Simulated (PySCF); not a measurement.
**Exercise with solution: refractive index and permittivity of the vapour**

C₄H₅BO₂, SMILES C=CB1OC=CO1.

Geometry: ωB97X-D3(BJ)/def2-SVP. This is a generated structure with no PubChem entry under its InChIKey; it may be hypothetical. The values are those of a single conformer.

PBE/def2-TZVP (PySCF) gives a mean static polarisability of 67.8 bohr³ and a dipole moment of 0.88 D. Take an ideal gas at 298.15 K and 1 bar, whether or not the substance is that volatile.

**Question.** Work out n − 1 in the optical limit and the static ε − 1.

**Answer.** 
Polarisability volume α' = 67.8 × 0.148185 = 10.05 Å³. Number density N = p/kT = 2.43e-5 Å⁻³.
Dilute limit of Lorentz–Lorenz: n − 1 = 2π N α' = 0.0015.
Orientation term of Debye: μ²/(3kT) = 8.098 Å³ × μ²(D²) = 6.27 Å³.
ε − 1 = 4π N (α' + μ²/3kT) = 0.0050. Orientation of the dipole supplies 38 % of the static response; it can't follow optical fields. Vibrational polarisation and dispersion are left out.
